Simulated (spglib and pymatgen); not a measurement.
Yb₂InGe₂: a form to analyse

```
CELL_PARAMETERS angstrom
      7.33721     0.00000     0.00000
      0.00000     7.33721     0.00000
      0.00000     0.00000     4.41998
ATOMIC_POSITIONS crystal
  Yb 0.32607 0.82607 0.50000
  Yb 0.67393 0.17393 0.50000
  Yb 0.17393 0.32607 0.50000
  Yb 0.82607 0.67393 0.50000
  In 0.00000 0.00000 0.00000
  In 0.50000 0.50000 0.00000
  Ge 0.12223 0.62223 0.00000
  Ge 0.87777 0.37777 0.00000
  Ge 0.37777 0.12223 0.00000
  Ge 0.62223 0.87777 0.00000
```

### Question
Write the same structure as an XYZ file.

### Answer

```xyz
10
Lattice="7.3372 0.0000 0.0000 0.0000 7.3372 0.0000 0.0000 0.0000 4.4200" Properties=species:S:1:pos:R:3 pbc="T T T"
Yb     2.3924     6.0610     2.2100
Yb     4.9448     1.2762     2.2100
Yb     1.2762     2.3924     2.2100
Yb     6.0610     4.9448     2.2100
In     0.0000     0.0000     0.0000
In     3.6686     3.6686     0.0000
Ge     0.8968     4.5654     0.0000
Ge     6.4404     2.7718     0.0000
Ge     2.7718     0.8968     0.0000
Ge     4.5654     6.4404     0.0000
```

Structure: Materials Project mp-20591, relaxed with DFT. (spglib and pymatgen; tolerance 0.01 Å.)
